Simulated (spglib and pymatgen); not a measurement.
```cif
data_Ni2SbTe
_chemical_formula_sum 'Ni2 Sb1 Te1'
_space_group_name_H-M_alt 'P-6m2'
_space_group_IT_number 187
_space_group_name_Hall 'P -6 2'
_cell_length_a 3.96562
_cell_length_b 3.96562
_cell_length_c 5.20348
_cell_angle_alpha 90.000
_cell_angle_beta 90.000
_cell_angle_gamma 120.000
loop_
_atom_site_label
_atom_site_type_symbol
_atom_site_symmetry_multiplicity
_atom_site_Wyckoff_symbol
_atom_site_fract_x
_atom_site_fract_y
_atom_site_fract_z
_atom_site_occupancy
Ni1 Ni 2 g 0.00000 0.00000 0.25318 1
Sb1 Sb 1 f 0.66667 0.33333 0.50000 1
Te1 Te 1 c 0.33333 0.66667 0.00000 1
```

Task: How many optical modes are there at Γ, of which symmetry, and which show in IR and Raman spectra?

Result: Point group -6m2, 4 atoms in the primitive cell, 12 modes. Γ = A1' + 3E' + 3A2'' + E''. Acoustic: E' + A2''. IR active: 2E' + 2A2''. Raman active: A1' + 2E' + E''. Silent: none. (Labels as in phonopy's character tables, standard setting.)

Task: State what symmetry allows for the dielectric, piezoelectric and elastic tensors.

Result: 
* **Point group**: -6m2
* **Centre of inversion**: no
* **Chiral (Sohncke) group**: no
* **Spontaneous polarisation**: forbidden
* **Dielectric tensor**: 2 independent; non-zero ε11, ε22, ε33
* **Piezoelectric tensor**: 1 independent; non-zero d16, d21, d22
* **Elastic tensor**: 5 independent; non-zero C11, C12, C13, C22, C23, C33, C44, C55, C66

(Cartesian frame: a along x, b in the xy plane; Voigt indices.)

The structure is the DFT-relaxed one (GGA, GGA+U or r2SCAN) of Materials Project entry mp-38006. Analysis: spglib and pymatgen, 0.01 Å.
